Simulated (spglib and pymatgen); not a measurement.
Space group P-3c1 (No. 165); a = b = 6.311 Å, c = 6.582 Å, α = β = 90.00°, γ = 120.00°

```csv
atom,site,symmetry,x,y,z
Dy,6f,.2.,0.3371,0.3371,0.2500
H,12g,1,0.3517,0.0312,0.0906
H,2a,32.,0.0000,0.0000,0.2500
H,4d,3..,0.3333,0.6667,0.1875
```

The cell is strained by -2 % along [110]; perpendicular directions and fractional coordinates are kept.

Question: What space group results, and how do the sites split?

Answer: Monoclinic, point group 2/m (order 4, from 12), Pearson symbol mS48. (No energy is implied.) Sites in one of the equivalent settings:

Space group C2/c (No. 15); a = 10.9305 Å, b = 6.1845 Å, c = 6.5824 Å, α = β = γ = 90.00°

| atom | site | symmetry | x | y | z |
|---|---|---|---|---|---|
| Dy | 8f | 1 | 0.1685 | 0.1685 | 0.2500 |
| Dy | 4e | 2 | 0.0000 | 0.6629 | 0.2500 |
| H | 8f | 1 | 0.3242 | 0.3554 | 0.0906 |
| H | 8f | 1 | 0.1602 | 0.1914 | 0.5906 |
| H | 8f | 1 | 0.0156 | 0.3361 | 0.0906 |
| H | 4e | 2 | 0.0000 | 0.0000 | 0.2500 |
| H | 8f | 1 | 0.3333 | 0.0000 | 0.1875 |

The structure is the DFT-relaxed one (GGA, GGA+U or r2SCAN) of Materials Project entry mp-1191571. By spglib and pymatgen, symprec 0.01 Å.
